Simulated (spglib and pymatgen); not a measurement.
Space group P2₁/c (No. 14); a = 5.3990 Å, b = 5.7300 Å, c = 9.3893 Å, α = 90.00°, β = 124.53°, γ = 90.00°

| atom | site | symmetry | x | y | z |
|---|---|---|---|---|---|
| Gd | 4e | 1 | 0.2296 | 0.9310 | 0.2476 |
| Ti | 2b | -1 | 0.5000 | 0.5000 | 0.5000 |
| Zn | 2c | -1 | 0.0000 | 0.0000 | 0.5000 |
| O | 4e | 1 | 0.8506 | 0.1834 | 0.0536 |
| O | 4e | 1 | 0.2580 | 0.2077 | 0.4385 |
| O | 4e | 1 | 0.6293 | 0.0414 | 0.2421 |

Q: Expand the sites to the full conventional cell.

A: 20 atoms, in fractional coordinates:

```json
[
 {"atom": "Gd", "x": "0.2296", "y": "0.5690", "z": "0.7476"},
 {"atom": "Gd", "x": "0.2296", "y": "0.9310", "z": "0.2476"},
 {"atom": "Gd", "x": "0.7704", "y": "0.0690", "z": "0.7524"},
 {"atom": "Gd", "x": "0.7704", "y": "0.4310", "z": "0.2524"},
 {"atom": "Ti", "x": "0.5000", "y": "0.0000", "z": "0.0000"},
 {"atom": "Ti", "x": "0.5000", "y": "0.5000", "z": "0.5000"},
 {"atom": "Zn", "x": "0.0000", "y": "0.0000", "z": "0.5000"},
 {"atom": "Zn", "x": "0.0000", "y": "0.5000", "z": "0.0000"},
 {"atom": "O", "x": "0.1494", "y": "0.6834", "z": "0.4464"},
 {"atom": "O", "x": "0.1494", "y": "0.8166", "z": "0.9464"},
 {"atom": "O", "x": "0.8506", "y": "0.1834", "z": "0.0536"},
 {"atom": "O", "x": "0.8506", "y": "0.3166", "z": "0.5536"},
 {"atom": "O", "x": "0.2580", "y": "0.2077", "z": "0.4385"},
 {"atom": "O", "x": "0.2580", "y": "0.2923", "z": "0.9385"},
 {"atom": "O", "x": "0.7420", "y": "0.7077", "z": "0.0615"},
 {"atom": "O", "x": "0.7420", "y": "0.7923", "z": "0.5615"},
 {"atom": "O", "x": "0.3707", "y": "0.5414", "z": "0.2579"},
 {"atom": "O", "x": "0.3707", "y": "0.9586", "z": "0.7579"},
 {"atom": "O", "x": "0.6293", "y": "0.0414", "z": "0.2421"},
 {"atom": "O", "x": "0.6293", "y": "0.4586", "z": "0.7421"}
]
```

The structure is the DFT-relaxed one (GGA, GGA+U or r2SCAN) of Materials Project entry mp-1105276. By spglib and pymatgen, symprec 0.01 Å.
